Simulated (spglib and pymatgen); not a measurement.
Space group P6/mmm (No. 191); a = b = 5.3736 Å, c = 3.1482 Å, α = β = 90.00°, γ = 120.00°

```json
[
 {"atom": "Y", "site": "1b", "symmetry": "6/mmm", "x": "0.0000", "y": "0.0000", "z": "0.5000"},
 {"atom": "B", "site": "2d", "symmetry": "-6m2", "x": "0.3333", "y": "0.6667", "z": "0.5000"},
 {"atom": "Rh", "site": "3f", "symmetry": "mmm", "x": "0.0000", "y": "0.5000", "z": "0.0000"}
]
```

### Question
List the strongest reflections for Cu Kα radiation (λ = 1.54184 Å).

### Answer
Simulated powder pattern, Cu Kα, λ = 1.54184 Å (kinematic, ideal powder, no thermal factors, no anomalous dispersion; the 30 strongest lines at most, above 1 %, up to 2θ = 90°):

| 2θ (°) | I/Imax (%) | hkl |
|---|---|---|
| 19.07 | 2.7 | (1 0 -1 0) |
| 28.35 | 22 | (0001) |
| 34.39 | 61 | (1 0 -1 1) |
| 38.70 | 100 | (2 0 -2 0) |
| 44.32 | 37 | (1 1 -2 1) |
| 48.66 | 34 | (2 0 -2 1) |
| 58.65 | 10 | (0002) |
| 60.27 | 23 | (2 1 -3 1) |
| 67.29 | 10 | (3 0 -3 1) |
| 70.04 | 18 | (2 2 -4 0) |
| 72.50 | 30 | (2 0 -2 2) |
| 77.21 | 6.9 | (2 2 -4 1) |
| 80.41 | 10 | (3 1 -4 1) |
| 83.00 | 10 | (4 0 -4 0) |
| 89.89 | 5.8 | (4 0 -4 1) |

Coordinates from mp-1024941 of the Materials Project (computed, not measured). (spglib and pymatgen; tolerance 0.01 Å.)
